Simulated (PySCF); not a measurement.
Gas-phase reaction: 2 N2H2 → N2 + 2 NH2

Energies from PySCF, thermal terms from the rigid-rotor harmonic-oscillator model, ideal gas at 1 bar. 'Table' is the NASA 1993 thermochemical table (part measured, part estimated). † marks an energy on the PBE0/def2-TZVP geometry and frequencies; other levels use their own. MP2 freezes the core. 6-31G* has spherical d functions here. Open shells (unrestricted): NH2 (multiplicity 2); the rest are closed-shell singlets. B3LYP is the form with VWN-RPA correlation. MP2 isn't extrapolated to the basis-set limit; its ΔH°(298 K) is -39.1 kJ in def2-SVP and -38.5 kJ in def2-TZVPP. The harmonic model lacks anharmonicity and excited electronic states, which grow with temperature; levels with a mode under 35 cm⁻¹ are left out. The table's entry may be an old estimate for N2H2, NH2 (not checked at source).

ΔH° and ΔS° at 298 K: table -45 kJ, 145 J/K; B3LYP/6-31G* -11 kJ, 145 J/K; MP2/def2-SVP† -39 kJ, 145 J/K; PBE/def2-TZVP† 13 kJ, 145 J/K.

Task: With the heat capacities included, give log10 K at 600, 800, 1000, 1400, 1800 K for each.

Result: 
```csv
T (K),table,B3LYP/6-31G*,MP2/def2-SVP†,PBE/def2-TZVP†
600,11.8,8.7,11.2,6.6
800,10.9,8.6,10.5,7.1
1000,10.4,8.6,10.1,7.3
1400,9.8,8.5,9.6,7.6
1800,9.4,8.4,9.3,7.8
```
Ten kJ in ΔG° is worth 0.87 decades in K at 600 K and 0.29 at 1800 K. Holding ΔH° and ΔS° at their 298 K values would give 8.9 (table), 7.9 (B3LYP/6-31G*), 8.7 (MP2/def2-SVP†) at 1800 K.
